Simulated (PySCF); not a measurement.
Gas-phase reaction: GaH + F2 ⇌ GaF + HF

Computed with PySCF (xtb for GFN2) and rigid-rotor harmonic-oscillator thermochemistry at 1 bar. † marks an energy on the PBE0/def2-TZVP geometry and frequencies; other levels use their own. CCSD(T) freezes the core. All species are closed-shell singlets. Ga: all electrons, no relativistic terms. GaH: computed as isolated molecules; such fragments, hydroxides, amides, oligomers or adducts are transient or little studied in the gas. CCSD(T) isn't extrapolated to the basis-set limit; its ΔH°(298 K) is -685.6 kJ in def2-SVP and -710.0 kJ in def2-TZVPP. The harmonic model lacks anharmonicity and excited electronic states, which grow with temperature; levels with a mode under 35 cm⁻¹ are left out.

ΔH° and ΔS° at 298 K: BLYP/def2-TZVP† -678 kJ, 0 J/K; CCSD(T)/def2-SVP† -686 kJ, 0 J/K; GFN2-xTB -663 kJ, -2 J/K.

**Question.** With the heat capacities included, give log10 K (1 bar) at 800, 1200, 1400, 1800, 2500 K from BLYP/def2-TZVP†, CCSD(T)/def2-SVP†, GFN2-xTB.

**Answer.** 
```tsv
T (K)	BLYP/def2-TZVP†	CCSD(T)/def2-SVP†	GFN2-xTB
800	44.3	44.8	43.2
1200	29.5	29.9	28.7
1400	25.3	25.6	24.5
1800	19.6	19.9	19.0
2500	14.1	14.3	13.5
```
